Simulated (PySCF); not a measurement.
Gas-phase reaction: 2 TiCl₄.H₂O = 2 TiCl₄ + 2 OH + H₂

Energies from PySCF (xtb for GFN2), thermal terms from the rigid-rotor harmonic-oscillator model, ideal gas at 1 bar. † marks an energy on the PBE0/def2-TZVP geometry and frequencies; other levels use their own. Open shells (unrestricted): OH (multiplicity 2); the rest are closed-shell singlets. GFN2 has no spin-polarisation term. Spin-orbit splitting is ignored; it lowers the true energy and changes the entropy of OH. B3LYP is the form with VWN-RPA correlation. Adducts (TiCl₄.H₂O) have no counterpoise correction, and HF, PBE, BLYP, B3LYP and PBE0 lack dispersion. TiCl₄.H₂O: computed as isolated molecules; such fragments, hydroxides, amides, oligomers or adducts are transient or little studied in the gas.

GFN2-xTB gives ΔH°(298 K) = 963 kJ.

**Question.** What do B3LYP/def2-TZVP†, PBE0/def2-SVP†, LDA/def2-TZVP† give?

**Answer.** B3LYP/def2-TZVP†: 551 kJ; PBE0/def2-SVP†: 631 kJ; LDA/def2-TZVP†: 789 kJ. For scale, ΔH°(298 K) is 963 kJ at this level, 615 kJ at ωB97M-V/def2-TZVP†, and runs from 364 to 963 kJ over the 19 levels computed († marks an energy on the PBE0/def2-TZVP geometry).
